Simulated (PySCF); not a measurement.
Computed shifts of a molecule C₄H₅BO₂, KT2/pcSseg-1 run with PySCF, GIAO, gas phase, equivalent atoms averaged, in ppm (number of nuclei): ¹³C: 220.8 (1), 151.8 (1), 133.4 (1), 102.3 (1). ¹H: 7.12 (2), 6.80 (1), 5.86 (2). References: ¹³C against TMS (σ = 185.1 ppm); ¹¹B against BF3 (σ = 89.8 ppm); ¹⁷O against H2O (σ = 330.4 ppm); ¹H against TMS (σ = 31.47 ppm), references at their B3LYP-D3(BJ)/def2-TZVP geometries, non-relativistic. Geometry: PBE-D3(BJ)/def2-SVP. Other conformers were not sampled.

### Question
Which molecule gave these data?
A) C=CB1OCC1=O
B) C=C=C1CB(O)O1
C) C#CC(=C)B(O)O
D) C#CB(C=O)CO

### Answer
A, C=CB1OCC1=O
